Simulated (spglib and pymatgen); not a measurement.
Space group Pnma (No. 62); a = 12.5231 Å, b = 6.6646 Å, c = 8.9467 Å, α = 90.00°, β = 90.00°, γ = 90.00°

```json
[
 {"atom": "Tl", "site": "4c", "symmetry": ".m.", "x": "0.1083", "y": "0.2500", "z": "0.1291"},
 {"atom": "P", "site": "4c", "symmetry": ".m.", "x": "0.1531", "y": "0.7500", "z": "0.3734"},
 {"atom": "Pb", "site": "4c", "symmetry": ".m.", "x": "0.1296", "y": "0.2500", "z": "0.6048"},
 {"atom": "S", "site": "4c", "symmetry": ".m.", "x": "0.0498", "y": "0.7500", "z": "0.1948"},
 {"atom": "S", "site": "4c", "symmetry": ".m.", "x": "0.4309", "y": "0.2500", "z": "0.0718"},
 {"atom": "S", "site": "8d", "symmetry": "1", "x": "0.2485", "y": "0.0040", "z": "0.8634"}
]
```

Q: Compute the powder pattern for neutron radiation (λ = 1.5401 Å).

A: Simulated powder pattern, neutron, λ = 1.5401 Å (kinematic, ideal powder, no thermal factors, coherent scattering alone; the 30 strongest lines at most, above 1 %, up to 2θ = 90°):

```tsv
2θ (°)	I/Imax (%)	hkl
19.43	37	(210)
24.98	79	(112)
26.72	63	(020)
28.48	23	(400)
29.23	91	(302)
32.22	100	(312)
34.27	65	(122)
39.45	79	(420)
40.02	23	(322)
40.28	41	(004)
43.53	28	(512)
45.09	24	(214)
45.49	28	(610)
46.14	25	(132)
48.99	22	(024)
50.77	45	(332)
55.05	38	(040)
57.08	30	(712)
57.65	78	(424)
59.24	17	(532)
60.83	18	(630)
62.39	41	(722)
63.55	47	(342)
64.38	32	(116)
70.38	34	(044)
70.74	22	(732)
73.80	16	(804)
77.36	25	(136)
77.60	17	(444)
78.16	24	(352)
```

The structure is the DFT-relaxed one (GGA, GGA+U or r2SCAN) of Materials Project entry mp-510646. Worked out with spglib and pymatgen to 0.01 Å.
